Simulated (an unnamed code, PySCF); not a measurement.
This triplet is an excited state, 3.28 eV above the relaxed singlet at the level composite: frozen-core CCSD(T) with HF/cc-pV5Z and the correlation energy extrapolated as X^-3 from cc-pVQZ and cc-pV5Z, plus CCSDT(Q) minus CCSD(T) in cc-pVTZ // B3LYP-D3(BJ)/def2-TZVP (unnamed code).

Cartesian coordinates (Å):
```xyz
2

F      0.8327     0.0000     0.0000
Al    -0.8327     0.0000     0.0000
```
Charge 0, spin multiplicity 3.

Estimate the highest occupied spin orbital, total energy and dipole moment that PySCF with PBE-D3(BJ)/def2-TZVP // B3LYP-D3(BJ)/def2-TZVP returns for this input.


```yaml
highest_occupied_spin_orbital: -3.24 eV
total_energy: -9307.33 eV
dipole_moment: 1.70 D
```
